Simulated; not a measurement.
## Converging the k-point mesh: Cu2WSe4 (Fmm2, 7 atoms in the cell)

```
Cu2WSe4
1.0
   -2.76615     2.76615     5.57873
    2.76615    -2.76615     5.57873
    2.76615     2.76615    -5.57873
Cu W Se
2 1 4
Direct
  0.00000   0.50000   0.50000
  0.50000   0.00000   0.50000
  0.00448   0.00448   0.00000
  0.88287   0.36733   0.00000
  0.63267   0.63267   0.51554
  0.36733   0.88287   0.00000
  0.11713   0.11713   0.48446
```

Computed with PBEsol, default PAW files made with PBE (plane waves).

Base settings: basis.ecutwfc = 420 eV; kpoints.mp_grid.grid = 4 4 4; hamiltonian.xc = pbesol; hamiltonian.pseudopotentials = {kind: paw} (the program's default PAW files); scf.occupations.method = fermi_dirac; scf.occupations.width = 0.05 eV.

Only quantities that move along the ladder and can be compared are tabulated.

The starting cell comes from a database of computed structures (which also holds hypothetical and non-ambient phases and stackings), without a prior relaxation at this level. Its lattice was rescaled by up to half a per cent. One atom was moved a little off its site on purpose. Spin-orbit coupling is off. In the base run, forces exceed 1 eV/Å. The program's pressure includes its estimate of the finite-basis (Pulay) stress.

| kpoints.mp_grid.grid | free energy less the last step's (meV/atom) | pressure (GPa) | largest difference of a force vector from the last step's (eV/Å) | gap on the mesh (eV) |
|---|---|---|---|---|
| 2 2 2 | 13.38 | 0.18 | 0.021 | 1.243 |
| 3 3 3 | -0.34 | -0.01 | 0.002 | 1.578 |
| 4 4 4 | 0.01 | 0.00 | 0.000 | 1.257 |
| 5 5 5 | 0.00 | 0.00 | 0.000 | 1.382 |
| 6 6 6 | 0.00 | 0.00 | 0.000 | 1.257 |
| 7 7 7 | 0.00 | 0.00 | 0.000 | 1.322 |
| 8 8 8 | 0.00 | 0.00 | 0.000 | 1.257 |
| 9 9 9 | 0.00 | 0.00 | 0.000 | 1.296 |
| 10 10 10 | 0.00 | 0.00 | 0.000 | 1.257 |
| 12 12 12 | 0.00 | 0.00 | 0.000 | 1.257 |
| 15 15 15 | 0.00 | 0.00 | 0.000 | 1.272 |

Coarsest kpoints.mp_grid.grid that holds the forces within 0.005 eV/Å of the last step, with all finer ones: 3 3 3; the step before is off by 0.021 eV/Å.

Coarsest kpoints.mp_grid.grid that holds the free energy within 5 meV/atom of the last step, with all finer ones: 3 3 3; the step before is off by 13 meV/atom.

The gap on the mesh jumps up and down from mesh to mesh; it is no smooth measure of convergence.

Keys are those of the program.
